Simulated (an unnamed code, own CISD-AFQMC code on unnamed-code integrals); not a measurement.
BCl2, SMILES `Cl[B-]Cl` (lower singlet) (charge -1, multiplicity 1). This singlet lies 1.21 eV below the relaxed triplet at the level frozen-core CCSD(T)/aug-cc-pVTZ // B3LYP-D3(BJ)/def2-TZVPD (unnamed code).

Cartesian coordinates (Å):
SMILES: Cl[B-]Cl
```xyz
3

Cl     1.5101    -0.3874     0.0000
B     -0.0027     0.7850     0.0000
Cl    -1.5075    -0.3976     0.0000
```
Charge -1, spin multiplicity 1.

Frozen-core correlation energies in aug-cc-pVDZ at a geometry from B3LYP-D3(BJ)/def2-TZVPD, on an HF energy of -943.73047 Ha (<S^2> = 0.00, restricted and unstable towards unrestricted orbitals). Wave-function levels are from the unnamed code, the walk from an own CISD-AFQMC code on the unnamed code integrals (time step 0.005/Ha, trial state from CCSD amplitudes, largest double 0.09).

| level | correlation energy (mHa) |
|---|---|
| MP2 | -382.8 |
| CCSD | -415.4 |
| CCSD(T) | -430.5 |

Task: What correlation energy does phaseless AFQMC give, and where does it lie among these levels?

Result: -432.9 ± 0.4 mHa (one standard error). AFQMC minus each level: MP2 -50.2 mHa, CCSD -17.5 mHa, CCSD(T) -2.4 mHa.
